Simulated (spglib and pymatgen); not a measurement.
# Sc₆Al₁₆Rh₇ in Fm-3m

Space group Fm-3m (No. 225); a = 12.3915 Å, b = 12.3915 Å, c = 12.3915 Å, α = 90.00°, β = 90.00°, γ = 90.00°

| atom | site | symmetry | x | y | z |
|---|---|---|---|---|---|
| Sc | 24e | 4m.m | 0.0000 | 0.0000 | 0.2955 |
| Al | 32f | .3m | 0.1193 | 0.1193 | 0.1193 |
| Al | 32f | .3m | 0.3327 | 0.3327 | 0.3327 |
| Rh | 4a | m-3m | 0.0000 | 0.0000 | 0.0000 |
| Rh | 24d | m.mm | 0.0000 | 0.2500 | 0.2500 |

Task: How many optical modes are there at Γ, of which symmetry, and which show in IR and Raman spectra?

Result: Point group m-3m, 29 atoms in the primitive cell, 87 modes. Γ = 3A1g + 3Eg + 3T1g + 5T2g + 3A2u + 3Eu + 10T1u + 5T2u. Acoustic: T1u. IR active: 9T1u. Raman active: 3A1g + 3Eg + 5T2g. Silent: 3T1g + 3A2u + 3Eu + 5T2u. (Labels as in phonopy's character tables, standard setting.)

Structure: Materials Project mp-1194154, relaxed with DFT. (spglib and pymatgen; tolerance 0.01 Å.)
